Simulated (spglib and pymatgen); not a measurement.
Space group Pm-3m (No. 221); a = 4.130 Å, b = 4.130 Å, c = 4.130 Å, α = 90.00°, β = 90.00°, γ = 90.00°

```csv
atom,site,symmetry,x,y,z
Nd,1a,m-3m,0.0000,0.0000,0.0000
B,6f,4m.m,0.1999,0.5000,0.5000
```

### Question
Compute the powder pattern for Mo Kα radiation (λ = 0.71073 Å).

### Answer
Simulated powder pattern, Mo Kα, λ = 0.71073 Å (kinematic, ideal powder, no thermal factors, no anomalous dispersion; the 30 strongest lines at most, above 1 %, up to 2θ = 45°):

```csv
2θ (°),d (Å),I/Imax (%),hkl
9.87,4.130,62,(100)
13.98,2.920,100,(110)
17.14,2.384,44,(111)
19.82,2.065,23,(200)
22.19,1.847,55,(210)
24.34,1.686,31,(211)
28.17,1.460,12,(220)
29.92,1.377,33,(221)+(300)
31.58,1.306,24,(310)
33.17,1.245,15,(311)
34.69,1.192,2.8,(222)
36.15,1.145,10.0,(320)
37.57,1.104,20,(321)
40.27,1.032,3.1,(400)
41.56,1.002,15,(322)+(410)
42.83,0.973,12,(411)+(330)
44.06,0.947,4.8,(331)
```

The structure is the DFT-relaxed one (GGA, GGA+U or r2SCAN) of Materials Project entry mp-1929. Analysis: spglib and pymatgen, 0.01 Å.
